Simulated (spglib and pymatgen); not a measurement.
Space group P-1 (No. 2); a = 5.609 Å, b = 5.760 Å, c = 6.832 Å, α = 98.16°, β = 94.41°, γ = 107.46°

```json
[
 {"atom": "In", "site": "2i", "symmetry": "1", "x": "0.3679", "y": "0.2714", "z": "0.7813"},
 {"atom": "H", "site": "2i", "symmetry": "1", "x": "0.1158", "y": "0.6383", "z": "0.7376"},
 {"atom": "H", "site": "2i", "symmetry": "1", "x": "0.0704", "y": "0.6215", "z": "0.2210"},
 {"atom": "As", "site": "2i", "symmetry": "1", "x": "0.2616", "y": "0.1213", "z": "0.2592"},
 {"atom": "O", "site": "2i", "symmetry": "1", "x": "0.3559", "y": "0.3496", "z": "0.1106"},
 {"atom": "O", "site": "2i", "symmetry": "1", "x": "0.3106", "y": "0.8536", "z": "0.1480"},
 {"atom": "O", "site": "2i", "symmetry": "1", "x": "0.4464", "y": "0.2380", "z": "0.4810"},
 {"atom": "O", "site": "2i", "symmetry": "1", "x": "0.9432", "y": "0.0709", "z": "0.2619"},
 {"atom": "O", "site": "2i", "symmetry": "1", "x": "0.0870", "y": "0.4567", "z": "0.7230"}
]
```

Task: List the strongest reflections for Cu Kα1 radiation (λ = 1.54056 Å).

Result: Simulated powder pattern, Cu Kα1, λ = 1.54056 Å (kinematic, ideal powder, no thermal factors, no anomalous dispersion; the 30 strongest lines at most, above 1 %, up to 2θ = 90°):

| 2θ (°) | d (Å) | I/Imax (%) | hkl |
|---|---|---|---|
| 16.37 | 5.411 | 10 | (010) |
| 16.69 | 5.308 | 45 | (100) |
| 19.19 | 4.622 | 19 | (0 -1 1) |
| 19.37 | 4.578 | 100 | (1 -1 0) |
| 26.55 | 3.354 | 93 | (002) |
| 26.96 | 3.304 | 38 | (110) |
| 27.78 | 3.208 | 40 | (1 1 -1) |
| 28.75 | 3.102 | 16 | (0 -1 2) |
| 32.02 | 2.793 | 25 | (1 -2 0) |
| 32.31 | 2.768 | 28 | (111) |
| 32.46 | 2.756 | 10 | (1 -1 2) |
| 32.54 | 2.750 | 48 | (2 -1 0) |
| 33.08 | 2.705 | 15 | (020) |
| 33.31 | 2.688 | 9.7 | (1 -2 1) |
| 33.47 | 2.675 | 9.6 | (0 -2 1) |
| 33.68 | 2.659 | 28 | (-1 1 2) |
| 34.37 | 2.607 | 22 | (1 1 -2) |
| 37.92 | 2.370 | 12 | (021) |
| 39.57 | 2.276 | 15 | (1 -2 2) |
| 41.53 | 2.173 | 12 | (-2 1 2) |
| 43.40 | 2.083 | 17 | (2 -1 2) |
| 49.99 | 1.823 | 12 | (0 -3 1) |
| 52.05 | 1.756 | 12 | (3 -2 0) |
| 54.66 | 1.678 | 10 | (2 2 -1) |
| 55.31 | 1.660 | 12 | (301) |
| 57.82 | 1.593 | 12 | (023) |
| 59.02 | 1.564 | 13 | (-3 2 2) |
| 61.12 | 1.515 | 10 | (1 -2 4) |
| 63.47 | 1.464 | 9.3 | (2 2 -3) |
| 64.91 | 1.435 | 9.9 | (1 -4 1) |

Structure: Materials Project mp-1188700, relaxed with DFT. By spglib and pymatgen, symprec 0.01 Å.
